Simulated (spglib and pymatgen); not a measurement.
# Rb2FeI4 structure problem

The cell below is in an arbitrary setting: basis, origin, orientation and order of atoms are not standard.

```
CELL_PARAMETERS angstrom
     -7.76362     8.24529     0.00000
     11.24840     0.00000    -9.80198
     -7.76362     0.00000     0.00000
ATOMIC_POSITIONS crystal
  Fe 0.11295 0.49772 0.88918
  Fe 0.61295 0.91672 0.39278
  I  0.11912 0.34503 0.93923
  I  0.61912 0.06941 0.33039
  I  0.11698 0.76422 0.31924
  I  0.86229 0.98318 0.43455
  I  0.85826 0.43794 0.86679
  I  0.35826 0.97650 0.92455
  I  0.61698 0.65022 0.95466
  I  0.36229 0.43126 0.34873
  Rb 0.10651 0.66684 0.65671
  Rb 0.60651 0.74760 0.63813
  Rb 0.10769 0.12661 0.02976
  Rb 0.60769 0.28783 0.26272
```

Problem. Reduce this cell to its standard setting and name the space group.

Solution. Monoclinic, point group 2, Pearson symbol mP14; the primitive cell holds 14 atoms. Sites, in one of the equivalent choices of origin:

Space group P2₁ (No. 4); a = 7.7636 Å, b = 8.2453 Å, c = 10.4030 Å, α = γ = 90.00°, β = 109.57°

| atom | site | symmetry | x | y | z |
|---|---|---|---|---|---|
| Rb | 2a | 1 | 0.2003 | 0.7386 | 0.0404 |
| Rb | 2a | 1 | 0.7141 | 0.2398 | 0.4194 |
| Fe | 2a | 1 | 0.2077 | 0.2451 | 0.7905 |
| I | 2a | 1 | 0.3753 | 0.2491 | 0.0570 |
| I | 2a | 1 | 0.4166 | 0.2512 | 0.6378 |
| I | 2a | 1 | 0.9904 | 0.9904 | 0.7307 |
| I | 2a | 1 | 0.0170 | 0.9944 | 0.2760 |

Coordinates from mp-568928 of the Materials Project (computed, not measured). Analysis: spglib and pymatgen, 0.01 Å.
